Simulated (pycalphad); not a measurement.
CALPHAD calculation (pycalphad, COST 507 light-alloy database (1999)), 1 atm. The database dates from 1999; later assessments differ in places, in temperatures and in the compounds included. Diffusion is slow at the low end, where real alloys seldom reach equilibrium.

Molar enthalpy of Al-2.25Li-0.32Mg (at.%) in equilibrium (SER reference):

```
T (°C)  H (kJ/mol)      phases
------  ----------  ----------
827          33.52      liquid
787          32.26      liquid
747          30.99      liquid
707          29.72      liquid
687          29.09      liquid
667          28.45      liquid
647          17.17         fcc
627          16.51         fcc
587          15.21         fcc
547          13.95         fcc
507          12.72         fcc
467          11.51         fcc
427          10.33         fcc
387           9.17         fcc
347           8.02         fcc
307           6.90         fcc
267           5.79         fcc
227           4.70         fcc
187           3.57  fcc + ALLI
147           2.40  fcc + ALLI
107           1.28  fcc + ALLI
```

Cooling from 667 °C to 647 °C, across the freezing range, releases 11.3 kJ/mol, or 425 J/g. The slope is 32 J/(mol K) in the liquid and 33 J/(mol K) just below the solidus, where it includes any heat of precipitation. Liquidus 659 °C, solidus 656 °C. Changes were sought between steps of 20 K, so a narrower field can be missed.

Database names, with the compositions (at.%) that they take in these runs: ALLI: Al 52 Li 47.
